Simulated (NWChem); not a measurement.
Molecule: C₂H₅NOSi; SMILES C1N=CO[SiH2]1

```xyz
10

C      0.8429     1.1614     0.0000
N     -0.3892     1.5108     0.0000
C     -1.3029     0.3569     0.0000
Si    -0.1312    -1.1626     0.0000
O      1.2735    -0.1368     0.0000
H      1.6656     1.8993     0.0000
H     -1.9710     0.4046     0.8866
H     -1.9710     0.4046    -0.8866
H     -0.1097    -2.0221    -1.2296
H     -0.1097    -2.0221     1.2296
```
Atoms are numbered in this order, from 1.

All runs: NWChem. Coordinates come from a PBE-D3(BJ)/def2-SVP optimisation. Level: PBE/def2-SVP with SMD (1 M gas to 1 M solution), gas-phase geometry. Reactions with the solvent are ignored.

Problem. What does the run give for solvent cyclohexane? Quantities: solvation free energy (kcal/mol); cavity-dispersion-structure term (kcal/mol); dipole in solution (D).

Solution. 
```yaml
solvation free energy (kcal/mol): -1.9
cavity-dispersion-structure term (kcal/mol): 0.2
dipole in solution (D): 1.75
```
